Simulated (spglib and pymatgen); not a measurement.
Simulated powder pattern, Fe Kα, λ = 1.93735 Å (kinematic, ideal powder, no thermal factors, no anomalous dispersion; the 14 strongest lines at most, above 1 %, up to 2θ = 90°):

```tsv
2θ (°)	I/Imax (%)
24.04	2.1
27.82	100
39.76	28
47.00	1.0
49.22	1.5
57.48	25
65.04	36
72.16	11
85.69	15
```

Q: To which candidate does the pattern belong?
A) Na3ZrF7, Cm (No. 8), a = 7.6176 Å, b = 7.5625 Å, c = 6.2576 Å, α = γ = 90.00°, β = 124.55°
B) ZnAgF3, R-3, hexagonal axes (No. 148), a = b = 5.4059 Å, c = 16.3054 Å, α = β = 90.00°, γ = 120.00°
C) CaZrF6, Fm-3m (No. 225), a = b = c = 8.5367 Å, α = β = γ = 90.00°
D) ZrZnF6, Fm-3m (No. 225), a = b = c = 8.0578 Å, α = β = γ = 90.00°

A: D, ZrZnF6, Fm-3m (No. 225), a = b = c = 8.0578 Å, α = β = γ = 90.00°

Other candidates: Na3ZrF7, DFT-relaxed, Materials Project mp-36225; ZnAgF3, DFT-relaxed, Materials Project mp-998537; CaZrF6, DFT-relaxed, Materials Project mp-1025456.

The structure is the DFT-relaxed one (GGA, GGA+U or r2SCAN) of Materials Project entry mp-1025509. (spglib and pymatgen; tolerance 0.01 Å.)
